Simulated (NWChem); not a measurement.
C3H3F3; SMILES F/C=C\C(F)F

```xyz
9

F      0.6911    -2.1054     0.0000
C     -0.5578    -1.6040     0.0000
C     -0.8016    -0.2987     0.0000
C      0.2657     0.7428     0.0000
F      0.1264     1.5484     1.1008
F      0.1264     1.5484    -1.1008
H     -1.3128    -2.3838     0.0000
H     -1.8296     0.0485     0.0000
H      1.2778     0.3304     0.0000
```
Atoms are numbered in this order, from 1.

Results from NWChem. Pople sets run with spherical d functions. Coordinates come from a B3LYP/6-31G* (spherical d) optimisation. Level: B3LYP/6-31G* with SMD (1 M gas to 1 M solution), gas-phase geometry.

For solvent water:

```
Property                                     Result
-------------------------------------------  ------
solvation free energy (kcal/mol)               -0.3
cavity-dispersion-structure term (kcal/mol)     4.7
dipole in solution (D)                         2.62
```

Task: Estimate the same quantities for solvent toluene.

Result: 
| Item | Value |
|---|---|
| solvation free energy (kcal/mol) | -2.4 |
| cavity-dispersion-structure term (kcal/mol) | 0.4 |
| dipole in solution (D) | 2.39 |
